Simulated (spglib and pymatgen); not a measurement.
# DyAl: a form to analyse

The cell below is in an arbitrary setting: basis, origin, orientation and order of atoms are not standard.

```xyz
2
Lattice="-0.6022 2.2778 -2.7001 -1.4570 4.8415 -0.3467 3.4276 1.0396 0.1125" Properties=species:S:1:pos:R:3 pbc="T T T"
Al    -0.3807     3.0569    -1.6966
Dy     0.6046     5.9975    -1.8137
```

Problem. Determine the space group and list the independent atoms.

Solution. Cubic, point group m-3m, Pearson symbol cP2, CsCl type structure; the primitive cell holds 2 atoms. Sites, in one of the equivalent choices of origin:

Space group Pm-3m (No. 221); a = b = c = 3.584 Å, α = β = γ = 90.00°

```tsv
atom	site	symmetry	x	y	z
Dy	1b	m-3m	0.5000	0.5000	0.5000
Al	1a	m-3m	0.0000	0.0000	0.0000
```

Coordinates from mp-11843 of the Materials Project (computed, not measured). (spglib and pymatgen; tolerance 0.01 Å.)
